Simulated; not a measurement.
Reaction (SMILES): CCCCC[OH2+] → CCC[C@H](C)[OH2+]

Wanted: isomerisation energy (enthalpy at 298 K), in kcal/mol. Set-up: 6-31G* and kin with 6d, 5d where marked; LANL2DZ all-electron up to Ne; no spin-orbit coupling; non-relativistic; 6-311+G** with 5d; valence correlation only. CBS(X,Y): correlation extrapolated as X^-3; Hartree-Fock from the larger set. [CCSD(T)-MP2]/basis is that difference in the basis named. First-principles rows: single points at B3LYP-D3(BJ) geometries, with unscaled harmonic terms from B3LYP/6-31G* at its own minima.

Coupled cluster is a level with limits of its own, used here on species with T1 under 0.025 (0.045 for open shells) and stable references: RI-MP2/CBS(cc-pVTZ,cc-pVQZ)+[CCSD(T)-MP2]/cc-pVTZ.

Value to compare with, RI-MP2/CBS(cc-pVTZ,cc-pVQZ)+[CCSD(T)-MP2]/cc-pVTZ: -7.4 kcal/mol.

```json
[
 {"level": "MP2/STO-3G", "program": "unnamed code", "isomerisation energy (enthalpy at 298 K) (kcal/mol)": "-5.3", "difference": "2.1"},
 {"level": "MP2/3-21G", "program": "unnamed code", "isomerisation energy (enthalpy at 298 K) (kcal/mol)": "-7.9", "difference": "-0.5"},
 {"level": "MP2/LANL2DZ", "program": "unnamed code", "isomerisation energy (enthalpy at 298 K) (kcal/mol)": "-7.6", "difference": "-0.2"},
 {"level": "MP2/6-31G*", "program": "unnamed code", "isomerisation energy (enthalpy at 298 K) (kcal/mol)": "-7.8", "difference": "-0.4"},
 {"level": "MP2/6-311+G**", "program": "unnamed code", "isomerisation energy (enthalpy at 298 K) (kcal/mol)": "-7.5", "difference": "-0.1"}
]
```

Among the 5 habitual levels, MP2/STO-3G lies farthest from RI-MP2/CBS(cc-pVTZ,cc-pVQZ)+[CCSD(T)-MP2]/cc-pVTZ (2.1 kcal/mol); 1 of 5 lie above it, and their mean absolute difference is 0.7 kcal/mol, the median 0.4. One case shows no general order.

The sets are all those run for this method; left out are runs that failed, that the program found above a lower state of the same kind, or whose <S^2> lies over 0.5 above the pure value.
